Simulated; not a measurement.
# armchair SiC nanoribbon (N = 5, F edges): bands by functional and under strain, part 3 of 3

Aim: is the armchair SiC nanoribbon (N = 5, F edges) a metal or a semiconductor?

DFT PBE, plane waves, PAW; relaxation of a wire's period (the session's first sound run).

So far, band gap (eV): step 3 (the perfect wire, PBE) 1.90; step 4 (levels at the same atoms, level LDA, cutoff 420 eV, LDA PBE) 1.85; step 5 (levels at the same atoms, level PBEsol, cutoff 420 eV, PBEsol PBE) 1.87; step 6 (levels at the same atoms, level r2SCAN, cutoff 500 eV, r2SCAN PBE) 2.14.

### Step 8. At a strained period, period over the relaxed period 1.1, k-mesh 1×1×10

This step: DFT PBE, plane waves, PAW; relaxation at a fixed period.

The period is set to 1.1 times the relaxed one and the atoms relax within it: strain changes bond lengths and angles, which shifts the bands against each other. Against the first PBE run of this kind, the mesh along the wire has 10 points against 15.

The cell differs from the one that the last finished run ended in (c 5.510 → 6.061 Å).

Contents of input.yaml:

```yaml
crystal:
  lattice:
    - [16.111, 0.0, 0.0]
    - [0.0, 7.0, 0.0]
    - [0.0, 0.0, 6.0606053304]
  atoms:
    - { symbol: Si, position: [0.314329545, 0.5, 0.00534173] }
    - { symbol: Si, position: [0.49998719, 0.5, 0.997053904] }
    - { symbol: Si, position: [0.685644836, 0.5, 0.00534173] }
    - { symbol: C, position: [0.311601385, 0.5, 0.325119418] }
    - { symbol: C, position: [0.49998719, 0.5, 0.323788605] }
    - { symbol: C, position: [0.688372996, 0.5, 0.325119418] }
    - { symbol: F, position: [0.234048281, 0.5, 0.42946562] }
    - { symbol: F, position: [0.7659261, 0.5, 0.42946562] }
    - { symbol: Si, position: [0.405374555, 0.5, 0.497458512] }
    - { symbol: Si, position: [0.594599826, 0.5, 0.497458512] }
    - { symbol: C, position: [0.404946473, 0.5, 0.825111205] }
    - { symbol: C, position: [0.595027907, 0.5, 0.825111205] }
    - { symbol: F, position: [0.223785121, 0.5, 0.891160471] }
    - { symbol: F, position: [0.77618926, 0.5, 0.891160471] }
kpoints:
  mp_grid: { grid: [1, 1, 10] }
  band_path: { path: ["Γ", Z], npoints: 50 }
scf:
  occupations: { method: fermi_dirac, width: 0.05 }
hamiltonian:
  xc: pbe
relax:
  max_steps: 40
  f_tol: 0.02
output:
  stress: true
```

Run with:

```bash
dft run input.yaml --threads 8 --pin off --max-ram 16384MiB --backend cpu --events-out ev --progress --plain --runs-dir out
```

Numbers of over 12 decimals in the logs are rounded to 6 here.

The log of the run:

```text
Warning: output.stress: scf.convergence.dr2_threshold = 1e-7 eV (the SCF's general default) is looser than the 1.4e-9 eV advised for a printed stress (1e-10 eV for each atom of the cell: 14). What an SCF threshold leaves in a stress goes as its square root, and in the free energy as the threshold itself, and one threshold admits the most on a small cell: [figures from the program's tests cut] Every solve of this run  [...]
[...]
Crystal: 14 atoms, lattice volume = 683.497 Å³
Basis set: ecut = 420 eV, 13343 PW (Γ), exchange–correlation on 216×96×90 points (8 copies of the dense FFT grid, shifted against one another)
Bands: 48, of which v1, the nominal top of the filled ones, is band 34 counted from 1 (33 counted from 0)
Symmetry: 4 space group operations
[...]
k-points: 6 of 10 (time reversal used)
[...]
SCF iter   1: F=—  HF=-7659.557246 eV  |F-HF|=—  |Δ(HF+E_count)|=         —  Δρ=4.58e-3  dr2=2.18e-1  ethr=1.77e-3  ⟨swp⟩=8.5  Hψ=1631  notcnv=0  defer=5
[...]
SCF iter   7: F=-7659.522596 eV  HF=-7659.522595 eV  |F-HF|=7.63e-7  |Δ(HF+E_count)|=   2.50e-6  Δρ=1.22e-5  dr2=7.64e-7  ethr=1.47e-8  ⟨swp⟩=5.0  Hψ=912  notcnv=0
SCF 1 converged in 7 iterations: F = -7659.522596 eV  dr2 = 7.64e-7
[...]
relax step   1: F+E_penalty+E_count = -7659.52259581 eV  Δ(F+E_penalty+E_count) = +0.000e0 eV  max|allowed force component| = 1.181e0 eV/Å  Δτ_max = 0.0000 Å  (7 SCF iters, dr2 threshold 1.00e-5 eV, accepted)
[...]
SCF iter   6: F=-7659.921840 eV  HF=-7659.921840 eV  |F-HF|=1.29e-8  |Δ(HF+E_count)|=   2.85e-5  Δρ=5.82e-5  dr2=1.26e-5  ethr=1.28e-7  ⟨swp⟩=3.3  Hψ=1135  notcnv=0
SCF 2 converged in 6 iterations: F = -7659.921840 eV  dr2 = 1.26e-5
relax step   2: F+E_penalty+E_count = -7659.92184025 eV  Δ(F+E_penalty+E_count) = -3.992e-1 eV  max|allowed force component| = 4.529e-1 eV/Å  Δτ_max = 0.1375 Å  (6 SCF iters, dr2 threshold 8.72e-5 eV, accepted)
SCF iter   1: F=—  HF=-7659.988956 eV  |F-HF|=—  |Δ(HF+E_count)|=         —  Δρ=6.92e-3  dr2=8.40e-2  ethr=1.35e-3  ⟨swp⟩=4.2  Hψ=763  notcnv=0  defer=37
[...]
SCF iter   6: F=-7659.979811 eV  HF=-7659.979811 eV  |F-HF|=3.79e-7  |Δ(HF+E_count)|=   2.94e-7  Δρ=2.26e-5  dr2=1.91e-6  ethr=1.89e-8  ⟨swp⟩=5.0  Hψ=1053  notcnv=0
SCF 3 converged in 6 iterations: F = -7659.979811 eV  dr2 = 1.91e-6
relax step   3: F+E_penalty+E_count = -7659.97981105 eV  Δ(F+E_penalty+E_count) = -5.797e-2 eV  max|allowed force component| = 1.423e-1 eV/Å  Δτ_max = 0.0654 Å  (6 SCF iters, dr2 threshold 1.28e-5 eV, accepted)
[...]
relax step   4: F+E_penalty+E_count = -7659.98104881 eV  Δ(F+E_penalty+E_count) = -1.238e-3 eV  max|allowed force component| = 4.702e-2 eV/Å  Δτ_max = 0.0064 Å  (5 SCF iters, dr2 threshold 2.00e-6 eV, accepted)
SCF iter   1: F=—  HF=-7659.980776 eV  |F-HF|=—  |Δ(HF+E_count)|=         —  Δρ=2.67e-4  dr2=1.67e-4  ethr=2.60e-6  ⟨swp⟩=2.0  Hψ=546  notcnv=0  defer=39
[...]
SCF iter   6: F=-7659.981204 eV  HF=-7659.981204 eV  |F-HF|=4.78e-10  |Δ(HF+E_count)|=   1.20e-8  Δρ=9.33e-7  dr2=4.02e-9  ethr=1.47e-10  ⟨swp⟩=5.0  Hψ=906  notcnv=0
SCF 5 converged in 6 iterations: F = -7659.981204 eV  dr2 = 4.02e-9
relax step   5: F+E_penalty+E_count = -7659.98120436 eV  Δ(F+E_penalty+E_count) = -1.555e-4 eV  max|allowed force component| = 7.614e-3 eV/Å  Δτ_max = 0.0025 Å  (6 SCF iters, accepted)
[...]
the band table was solved once a step of the walk had ended and its energy, with any forces and stress, was formed, with the checks that follow a solve (1806 applications of the Hamiltonian). They found nothing against the state; the energy, forces and stress were not computed again (output.eigenvalues in the input reference)
[...]
SCF converged after 6 iterations
Free energy (F): -7659.981204 eV
[...]
Internal energy: -7659.981204 eV  (E = F + TS)
E sigma→0 (E₀):  -7659.981204 eV
Entropy (-TS):   -0.000000 eV (-0.000 meV/atom)
Fermi energy:    -1.726836 eV
[...]
--- Forces (eV/Å), atoms counted from 1 ---
  atom   1  Si     0.00557104     0.00000000    -0.00200593
  atom   2  Si     0.00000000     0.00000000    -0.00037653
  atom   3  Si    -0.00557104     0.00000000    -0.00200593
  atom   4  C     -0.00623654     0.00000000    -0.00761496
  atom   5  C      0.00000000     0.00000000    -0.00146586
  atom   6  C      0.00623654     0.00000000    -0.00761496
  atom   7  F      0.00666926     0.00000000     0.00222979
  atom   8  F     -0.00666926     0.00000000     0.00222979
  atom   9  Si    -0.00364278     0.00000000     0.00334740
  atom  10  Si     0.00364278     0.00000000     0.00334740
  atom  11  C     -0.00074338     0.00000000     0.00260248
  atom  12  C      0.00074338     0.00000000     0.00260248
  atom  13  F      0.00089723     0.00000000     0.00235561
  atom  14  F     -0.00089723     0.00000000     0.00235561
  max |Σ_I F_I| component: 1.36e-5 eV/Å
--- Stress (GPa, compression-positive) ---
       -0.010551       0.000000       0.000000
        0.000000       0.246358       0.000000
        0.000000       0.000000      -7.904307
  P = ⅓ Tr σ = -2.5562 GPa (-25.562 kbar)
--- Band table (eV; the first three rows and the last of 6) ---
  k-point 0: bands = [... 30 lower, -4.5540, -3.6779, -2.6564, -2.4769, -0.9970, -0.6779, -0.5808, 0.4135, ... 10 higher]
  k-point 1: bands = [... 30 lower, -4.5317, -3.7926, -2.6601, -2.5783, -0.8233, -0.5994, -0.4550, 0.3106, ... 10 higher]
  k-point 2: bands = [... 30 lower, -4.4672, -4.0730, -2.8154, -2.6586, -0.3974, -0.3865, -0.1460, 0.0691, ... 10 higher]
  k-point 5: bands = [... 30 lower, -4.9135, -4.2110, -3.4001, -2.6292, -0.3049, -0.0053, 0.2442, 0.5598, ... 10 higher]
--- Relaxed structure (5 steps of the walk, 5 accepted, 0 SCFs on fresh bases) ---
  F+E_penalty+E_count = -7659.98120436 eV   max|allowed force component| = 7.614e-3 eV/Å
  atoms:
    - { symbol: Si, position: [0.321697, 0.5, 0.015978] }
    - { symbol: Si, position: [0.499987, 0.5, 0.999649] }
    - { symbol: Si, position: [0.678277, 0.5, 0.015978] }
    - { symbol: C, position: [0.318032, 0.5, 0.318030] }
    - { symbol: C, position: [0.499987, 0.5, 0.321815] }
    - { symbol: C, position: [0.681942, 0.5, 0.318030] }
    - { symbol: F, position: [0.237751, 0.5, 0.397445] }
    - { symbol: F, position: [0.762223, 0.5, 0.397445] }
    - { symbol: Si, position: [0.407024, 0.5, 0.500638] }
    - { symbol: Si, position: [0.592951, 0.5, 0.500638] }
    - { symbol: C, position: [0.406455, 0.5, 0.822977] }
    - { symbol: C, position: [0.593519, 0.5, 0.822977] }
    - { symbol: F, position: [0.229720, 0.5, 0.918279] }
    - { symbol: F, position: [0.770254, 0.5, 0.918279] }
```

Wall time 13 s (8 threads of AMD EPYC 9R14 (Zen 4), shared host); peak memory 2.4 GiB.

Relaxation path:

| step | energy less that of the first step (eV) | largest force component (eV/Å) |
| --- | --- | --- |
| 1 | 0.0000 | 1.1814 |
| 2 | -0.3992 | 0.4529 |
| 3 | -0.4572 | 0.1423 |
| 4 | -0.4585 | 0.0470 |
| 5 | -0.4586 | 0.0076 |

The run keeps the 4 symmetry operations that it works with, so distortions that break them were not tested.

The atoms that moved most (Å):

| atom | dx | dy | dz | length |
| --- | --- | --- | --- | --- |
| F8 | -0.060 | 0.000 | -0.194 | 0.203 |
| F7 | 0.060 | 0.000 | -0.194 | 0.203 |
| F14 | -0.096 | 0.000 | 0.164 | 0.190 |
| F13 | 0.096 | 0.000 | 0.164 | 0.190 |
| Si3 | -0.119 | 0.000 | 0.064 | 0.135 |
| Si1 | 0.119 | 0.000 | 0.064 | 0.135 |
| C6 | -0.104 | 0.000 | -0.043 | 0.112 |
| C4 | 0.104 | 0.000 | -0.043 | 0.112 |

The relaxed structure:

```xyz
14
Lattice="16.1110 0.0000 0.0000 0.0000 7.0000 0.0000 0.0000 0.0000 6.0606" Properties=species:S:1:pos:R:3
Si    5.1829    3.5000    0.0968
Si    8.0553    3.5000    6.0585
Si   10.9277    3.5000    0.0968
C     5.1238    3.5000    1.9275
C     8.0553    3.5000    1.9504
C    10.9868    3.5000    1.9275
F     3.8304    3.5000    2.4088
F    12.2802    3.5000    2.4088
Si    6.5576    3.5000    3.0342
Si    9.5530    3.5000    3.0342
C     6.5484    3.5000    4.9877
C     9.5622    3.5000    4.9877
F     3.7010    3.5000    5.5653
F    12.4096    3.5000    5.5653
```

This step gave:

* band gap: 1.480 eV

The electronic bands at the labelled points (eV, zero at the Fermi level):

| point | band 31 | band 32 | band 33 | band 34 | band 35 | band 36 | band 37 | band 38 |
| --- | --- | --- | --- | --- | --- | --- | --- | --- |
| Γ | -2.83 | -1.95 | -0.93 | -0.75 | 0.73 | 1.05 | 1.15 | 2.14 |
| halfway | -2.69 | -2.51 | -1.22 | -0.93 | 1.46 | 1.61 | 1.67 | 1.77 |
| Z | -3.19 | -2.48 | -1.67 | -0.90 | 1.42 | 1.72 | 1.97 | 2.29 |

The gap is 1.48 eV, against 1.90 eV under PBE at the relaxed period.

### Step 9. At a strained period, period over the relaxed period 1.06, k-mesh 1×1×11

The period is set to 1.06 times the relaxed one and the atoms relax within it: strain changes bond lengths and angles, which shifts the bands against each other. Against the first PBE run of this kind, the mesh along the wire has 11 points against 15.

The cell differs from the one that the last finished run ended in (c 6.061 → 5.840 Å).

Edit input.yaml of step 8 so:

```diff
@@ -4,3 +4,3 @@
     - [0.0, 7.0, 0.0]
-    - [0.0, 0.0, 6.0606053304]
+    - [0.0, 0.0, 5.840219682]
   atoms:
@@ -21,3 +21,3 @@
 kpoints:
-  mp_grid: { grid: [1, 1, 10] }
+  mp_grid: { grid: [1, 1, 11] }
   band_path: { path: ["Γ", Z], npoints: 50 }
```

The log of the run:

```text
[...]
Crystal: 14 atoms, lattice volume = 658.642 Å³
Basis set: ecut = 420 eV, 12889 PW (Γ), exchange–correlation on 216×96×80 points (8 copies of the dense FFT grid, shifted against one another)
Bands: 48, of which v1, the nominal top of the filled ones, is band 34 counted from 1 (33 counted from 0)
Symmetry: 4 space group operations
[...]
- { symbol: C, position: [0.684182, 0.5, 0.321131] }
    - { symbol: F, position: [0.236629, 0.5, 0.411068] }
    - { symbol: F, position: [0.763345, 0.5, 0.411068] }
    - { symbol: Si, position: [0.406620, 0.5, 0.500755] }
    - { symbol: Si, position: [0.593354, 0.5, 0.500755] }
    - { symbol: C, position: [0.406203, 0.5, 0.823197] }
    - { symbol: C, position: [0.593771, 0.5, 0.823197] }
    - { symbol: F, position: [0.228197, 0.5, 0.904669] }
    - { symbol: F, position: [0.771777, 0.5, 0.904669] }
[key lines of the parts left out:]
SCF converged after 5 iterations
Free energy (F): -7661.014198 eV
Fermi energy:    -1.541623 eV
P = ⅓ Tr σ = -1.6814 GPa (-16.814 kbar)
```

It took 13 s on 8 threads; peak memory 2.3 GiB; 97 s of CPU time.

Relaxation path:

| step | energy less that of the first step (eV) | largest force component (eV/Å) |
| --- | --- | --- |
| 1 | 0.0000 | 0.9980 |
| 2 | -0.1645 | 0.4372 |
| 3 | -0.1944 | 0.0590 |
| 4 | -0.1949 | 0.0234 |
| 5 | -0.1949 | 0.0143 |

Forces are held to the 4 operations that the run works with; a distortion that breaks them can't arise in this run.

The atoms that moved most (Å):

| atom | dx | dy | dz | length |
| --- | --- | --- | --- | --- |
| F8 | -0.042 | 0.000 | -0.107 | 0.115 |
| F7 | 0.042 | 0.000 | -0.107 | 0.115 |
| F14 | -0.071 | 0.000 | 0.079 | 0.106 |
| F13 | 0.071 | 0.000 | 0.079 | 0.106 |
| Si3 | -0.077 | 0.000 | 0.040 | 0.087 |
| Si1 | 0.077 | 0.000 | 0.040 | 0.087 |
| C6 | -0.068 | 0.000 | -0.023 | 0.071 |
| C4 | 0.068 | 0.000 | -0.023 | 0.071 |

Final coordinates:

```cif
data_structure
_symmetry_space_group_name_H-M 'P 1'
_symmetry_Int_Tables_number 1
_cell_length_a 16.1110
_cell_length_b 7.0000
_cell_length_c 5.8402
_cell_angle_alpha 90.000
_cell_angle_beta 90.000
_cell_angle_gamma 90.000
_cell_volume 658.64
loop_
_atom_site_label
_atom_site_type_symbol
_atom_site_fract_x
_atom_site_fract_y
_atom_site_fract_z
_atom_site_occupancy
Si1 Si 0.31910 0.50000 0.01226 1
Si2 Si 0.49999 0.50000 0.00002 1
Si3 Si 0.68088 0.50000 0.01226 1
C4 C 0.31579 0.50000 0.32113 1
C5 C 0.49999 0.50000 0.32196 1
C6 C 0.68418 0.50000 0.32113 1
F7 F 0.23663 0.50000 0.41107 1
F8 F 0.76335 0.50000 0.41107 1
Si9 Si 0.40662 0.50000 0.50076 1
Si10 Si 0.59335 0.50000 0.50076 1
C11 C 0.40620 0.50000 0.82320 1
C12 C 0.59377 0.50000 0.82320 1
F13 F 0.22820 0.50000 0.90467 1
F14 F 0.77178 0.50000 0.90467 1
```

Numbers from this step:

| Property | Result |
| --- | --- |
| band gap | 1.598 eV |

The electronic bands at the labelled points (eV, zero at the Fermi level):

| point | band 31 | band 32 | band 33 | band 34 | band 35 | band 36 | band 37 | band 38 |
| --- | --- | --- | --- | --- | --- | --- | --- | --- |
| Γ | -3.02 | -1.97 | -1.09 | -0.81 | 0.79 | 1.18 | 1.37 | 2.26 |
| halfway | -2.87 | -2.59 | -1.31 | -1.10 | 1.65 | 1.74 | 1.80 | 1.95 |
| Z | -3.24 | -2.64 | -1.79 | -1.07 | 1.70 | 1.91 | 1.98 | 2.32 |

The gap is 1.60 eV, against 1.90 eV under PBE at the relaxed period.

### Step 10. The same system on other settings: scf.algorithm = "direct_min"

This step: DFT LDA, plane waves, PAW; bands of a perfect wire at the PBE geometry; changed: scf.algorithm = "direct_min".

The atoms of the band run (LDA) are kept and the input is varied, to see whether the result depends on it.

Edit input.yaml of step 9 so:

```diff
@@ -4,3 +4,3 @@
     - [0.0, 7.0, 0.0]
-    - [0.0, 0.0, 5.840219682]
+    - [0.0, 0.0, 5.5096412094]
   atoms:
@@ -25,8 +25,4 @@
   occupations: { method: fermi_dirac, width: 0.05 }
+  algorithm: direct_min
 hamiltonian:
-  xc: pbe
-relax:
-  max_steps: 40
-  f_tol: 0.02
-output:
-  stress: true
+  xc: lda
```

The log of the run:

```text
[...]
Crystal: 14 atoms, lattice volume = 621.361 Å³
Basis set: ecut = 420 eV, 12137 PW (Γ)
Bands: 48, of which v1, the nominal top of the filled ones, is band 34 counted from 1 (33 counted from 0)
Symmetry: 4 space group operations
[...]
k-points: 6 of 11 (time reversal used)
[...]
SCF iter   1: F=—  HF=-7426.470140 eV  |F-HF|=—  |Δ(HF+E_count)|=         —  Δρ=5.19e-3  dr2=1.46e-1  ethr=1.77e-3  ⟨swp⟩=11.5  Hψ=1632  notcnv=0
[...]
SCF iter   3: F=—  HF=-7426.447657 eV  |F-HF|=—  |Δ(HF+E_count)|=   2.04e-2  Δρ=5.40e-4  dr2=2.45e-3  ethr=3.01e-6  ⟨swp⟩=3.3  Hψ=1183  notcnv=0  defer=1
eigensolver tolerance schedule calibrated: the retry pair's looser diagonalisation under-reported the residual by θ = 0.16 (0.11/decade); ethr = c·dr2/N_el runs at the constant in force after the calibration composes with the one it found (an armed cap, an earlier calibration), c = 8.6e-2
SCF iter   4: F=—  HF=-7426.446928 eV  |F-HF|=—  |Δ(HF+E_count)|=   7.29e-4  Δρ=1.16e-4  dr2=5.76e-5  ethr=3.01e-6  ⟨swp⟩=2.2  Hψ=495  notcnv=0  defer=1
[...]
SCF iter   7: F=-7426.446914 eV  HF=-7426.446914 eV  |F-HF|=8.29e-9  |Δ(HF+E_count)|=   1.13e-8  Δρ=1.40e-6  dr2=9.10e-9  ethr=7.03e-11  ⟨swp⟩=3.0  Hψ=636  notcnv=0
SCF 1 converged in 7 iterations: F = -7426.446914 eV  dr2 = 9.10e-9
[...]
SCF converged after 7 iterations
Stability not checked: this state was not tested for a lower state beside it, because a direct minimisation reached the state, and no test of it is asked (direct_minimisation; see scf.lower_state_search)
Free energy (F): -7426.446914 eV
[...]
Internal energy: -7426.446914 eV  (E = F + TS)
E sigma→0 (E₀):  -7426.446914 eV
Fermi energy:    -1.436402 eV
[...]
--- Band table (eV; the first three rows and the last of 6) ---
  k-point 0: bands = [... 30 lower, -4.7173, -3.5025, -2.7873, -2.3662, -0.5168, -0.2574, -0.0415, 0.6810, ... 10 higher]
  k-point 1: bands = [... 30 lower, -4.7068, -3.6070, -2.8101, -2.4607, -0.3395, -0.1595, -0.0206, 0.7142, ... 10 higher]
  k-point 2: bands = [... 30 lower, -4.6332, -3.8899, -2.8303, -2.6936, 0.0552, 0.0856, 0.0975, 0.7054, ... 10 higher]
  k-point 5: bands = [... 30 lower, -4.7553, -4.3725, -3.4171, -2.7824, 0.2410, 0.5594, 0.5692, 0.9704, ... 10 higher]
```

Elapsed: 12 s, on 8 threads; peak memory 2.1 GiB; 93 s of CPU time.

Numbers from this step:

* band gap: 1.849 eV

It took 12 s against 7.8 s for the run it varies.

The band gap stays within 0.2 % plus 0.001 of the run it varies.

### Step 11. A repeat with changed settings

This step: DFT LDA, plane waves, PAW; bands of a perfect wire at the PBE geometry; changed: kpoints.mp_grid.grid = [1, 1, 6].

The atoms of the band run (LDA) are kept and the input is varied, to see whether the result depends on it.

Edit input.yaml of step 10 so:

```diff
@@ -21,3 +21,3 @@
 kpoints:
-  mp_grid: { grid: [1, 1, 11] }
+  mp_grid: { grid: [1, 1, 6] }
   band_path: { path: ["Γ", Z], npoints: 50 }
@@ -25,3 +25,2 @@
   occupations: { method: fermi_dirac, width: 0.05 }
-  algorithm: direct_min
 hamiltonian:
```

The log of the run:

```text
[...]
Crystal: 14 atoms, lattice volume = 621.361 Å³
Basis set: ecut = 420 eV, 12137 PW (Γ)
Bands: 48, of which v1, the nominal top of the filled ones, is band 34 counted from 1 (33 counted from 0)
Symmetry: 4 space group operations
[...]
k-points: 4 of 6 (time reversal used)
[...]
SCF iter   1: F=—  HF=-7426.474544 eV  |F-HF|=—  |Δ(HF+E_count)|=         —  Δρ=5.27e-3  dr2=1.52e-1  ethr=1.77e-3  ⟨swp⟩=9.2  Hψ=1083  notcnv=0  defer=3
[...]
SCF iter   9: F=-7426.447284 eV  HF=-7426.447284 eV  |F-HF|=7.21e-10  |Δ(HF+E_count)|=   3.50e-8  Δρ=1.22e-6  dr2=1.09e-8  ethr=1.47e-10  ⟨swp⟩=3.8  Hψ=420  notcnv=0
SCF 1 converged in 9 iterations: F = -7426.447284 eV  dr2 = 1.09e-8
[...]
SCF converged after 9 iterations
Free energy (F): -7426.447284 eV
[...]
Internal energy: -7426.447284 eV  (E = F + TS)
E sigma→0 (E₀):  -7426.447284 eV
Fermi energy:    -1.441469 eV
[...]
--- Band table (eV) ---
  k-point 0: bands = [... 30 lower, -4.7172, -3.5025, -2.7873, -2.3661, -0.5169, -0.2575, -0.0415, 0.6810, ... 10 higher]
  k-point 1: bands = [... 30 lower, -4.6441, -3.8338, -2.8291, -2.6490, 0.0146, 0.0377, 0.0381, 0.7272, ... 10 higher]
  k-point 2: bands = [... 30 lower, -4.5199, -4.5128, -3.1604, -2.8062, 0.3372, 0.3575, 0.6130, 0.6257, ... 10 higher]
  k-point 3: bands = [... 30 lower, -4.7720, -4.3569, -3.4425, -2.7801, 0.2305, 0.5650, 0.5768, 1.0143, ... 10 higher]
```

Elapsed: 7.1 s, on 8 threads; peak memory 2.1 GiB.

Residual by cycle:

cycle, log10 residual and a bar from the least value:
```
        1       -0.8 ##############################
        2       -1.6 ###########################
        3       -2.3 ########################
        4       -2.8 ######################
        5       -4.0 ################
        6       -4.9 #############
        7       -6.1 ########
        8       -7.0 ####
        9       -8.0
```

The run finished with changed settings (kpoints.mp_grid.grid = [1, 1, 6]); it serves as a test.

### Step 12. Summary of results

```json
{"cell length, PBE": "5.510 Å", "conductance, PBE": "2.1e-16 G₀", "gap, PBE": "1.90 eV", "gap, LDA": "1.85 eV", "gap, PBEsol": "1.87 eV", "gap, r2SCAN": "2.14 eV", "gap, period scaled by 1.1": "1.48 eV", "gap, period scaled by 1.06": "1.60 eV"}
```

**Reading.** Under PBE the cell's length is 5.51 Å, and a gap of 1.90 eV makes it a semiconductor. At the relaxed period the wire is gapped under every functional, from 1.85 eV (LDA) to 2.14 eV (r2SCAN). Weak screening in one dimension makes quasiparticle gaps larger than the semilocal gaps, as a rule. Strain matters: under PBE the gap goes from 1.90 eV to 1.60 eV at 1.06 times the period and 1.48 eV at 1.1 times the period. Transport is coherent and elastic here: the atoms are frozen, so scattering by vibrations plays no part.

[Logs are printed without paths, hosts, clocks, repeated set-up lines and the standing remarks that a program may print on its own settings, such as how far it seeks lower states.]

[Hosts, paths, dates, database ids (printed as entryN), source tags and the programs' standing remarks are cut or masked in the printed files.]
